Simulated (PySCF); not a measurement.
Gas-phase reaction: H2O + O3 → 2 HO2

Method: PySCF energies (xtb for GFN2) plus ideal-gas RRHO corrections (1 bar). The comparison is the NASA 1993 polynomial table, which mixes measured and estimated data. After a fit of one offset per element over all species, the range-separated, M06-2X, PBE0/def2-QZVP and CCSD(T)/def2-TZVPP enthalpies, where run, lie to one side of the table for O3 (+19 kJ/mol): a fault of the table's entry, another state or a shared error of the levels is possible; this was not checked at source. † marks an energy on the PBE0/def2-TZVP geometry and frequencies; other levels use their own. MP2 freezes the core. 6-31G* has spherical d functions here. Open shells (unrestricted): HO2 (multiplicity 2); the rest are closed-shell singlets. GFN2 has no spin-polarisation term. B3LYP is the form with VWN-RPA correlation. MP2 isn't extrapolated to the basis-set limit. Strong static correlation: O3. The table's entry may be an old estimate for HO2 (not checked at source).

```json
[
 {"level": "table", "ΔH°(298 K), kJ": "125.1"},
 {"level": "B3LYP/6-31G*", "ΔH°(298 K), kJ": "41.8"},
 {"level": "GFN2-xTB", "ΔH°(298 K), kJ": "204.7"},
 {"level": "M06-2X/def2-TZVP†", "ΔH°(298 K), kJ": "…"},
 {"level": "MP2/def2-TZVPP†", "ΔH°(298 K), kJ": "200.3"},
 {"level": "PBE/def2-SVP", "ΔH°(298 K), kJ": "…"},
 {"level": "r2SCAN/def2-TZVP†", "ΔH°(298 K), kJ": "…"},
 {"level": "LDA/def2-TZVP†", "ΔH°(298 K), kJ": "…"}
]
```

Question: Complete the blanks.

Answer: 
- M06-2X/def2-TZVP†, ΔH°(298 K), kJ: 46.2
- PBE/def2-SVP, ΔH°(298 K), kJ: 99.4
- r2SCAN/def2-TZVP†, ΔH°(298 K), kJ: 80.2
- LDA/def2-TZVP†, ΔH°(298 K), kJ: 148.2
